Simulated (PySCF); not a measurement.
Gas-phase reaction: GeI4 + Br2 → GeBr2 + 2 I2

Method: PySCF energies (xtb for GFN2) plus ideal-gas RRHO corrections (1 bar). † marks an energy on the PBE0/def2-TZVP geometry and frequencies; other levels use their own. All species are closed-shell singlets. B3LYP is the form with VWN-RPA correlation. I: scalar-relativistic def2 core potential, no spin-orbit coupling. Br, Ge: all electrons, no relativistic terms. The harmonic model lacks anharmonicity and excited electronic states, which grow with temperature; levels with a mode under 35 cm⁻¹ are left out. Soft modes under 120 cm⁻¹ make the harmonic entropy rough for GeI4, GeBr2.

| level | ΔE electronic, kJ | ΔH°(298 K), kJ | ΔS°(298 K), J/K | ΔG°(1600 K), kJ |
|---|---|---|---|---|
| B3LYP/def2-TZVP† | 62 | 58 | 163 | -186 |
| GFN2-xTB | 49 | 46 | 157 | -189 |
| M06-2X/def2-TZVP† | 121 | 117 | 163 | -127 |
| PBE/def2-SVP | 99 | 95 | 161 | -147 |
| PBE0/def2-QZVP† | 103 | 99 | 163 | -145 |
| r2SCAN/def2-TZVP† | 115 | 111 | 163 | -133 |
| LDA/def2-TZVP† | 130 | 126 | 163 | -118 |
| ωB97X-V/def2-TZVP† | 121 | 116 | 163 | -128 |
ΔH° is lowest at GFN2-xTB and highest at LDA/def2-TZVP†. No reference value is set beside these.
